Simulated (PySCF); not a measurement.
Gas-phase reaction: 2 CH3SiH + C4H10 (isobutane) → 2 SiH4 + 2 C3H5 (allyl)

Method: PySCF energies plus ideal-gas RRHO corrections (1 bar). S°(298 K) at PBE0/def2-TZVP differs from the NASA 1993 table for C3H5 (allyl) (-17 J/mol/K); whether the harmonic model or the table's entry is off was not settled. † marks an energy on the PBE0/def2-TZVP geometry and frequencies. MP2 freezes the core. Open shells (unrestricted): C3H5 (allyl) (multiplicity 2); the rest are closed-shell singlets. CH3SiH: computed as isolated molecules; such fragments, hydroxides, amides, oligomers or adducts are transient or little studied in the gas. MP2 isn't extrapolated to the basis-set limit; its ΔH°(298 K) is 160.8 kJ in def2-SVP and 168.8 kJ in def2-TZVPP. The harmonic model lacks anharmonicity and excited electronic states, which grow with temperature; levels with a mode under 35 cm⁻¹ are left out. Internal rotation in CH3SiH, C4H10 (isobutane) is treated as a harmonic vibration of one conformer, which makes the entropy rough. Warning, spin contamination: C3H5 (allyl) (MP2/def2-SVP†).

```
level               ΔE electronic, kJ  ΔH°(298 K), kJ  ΔS°(298 K), J/K  ΔG°(2500 K), kJ
------------------  -----------------  --------------  ---------------  ---------------
BLYP/def2-TZVP†                    91              41              110             -243
M06-2X/def2-TZVP†                 188             137              110             -147
MP2/def2-SVP†                     212             161              110             -123
PBE/def2-TZVP†                    143              92              110             -191
r2SCAN/def2-TZVP†                  94              43              110             -240
ωB97X-V/def2-TZVP†                154             104              110             -180
```
ΔH° is lowest at BLYP/def2-TZVP† and highest at MP2/def2-SVP†. No reference value is set beside these.
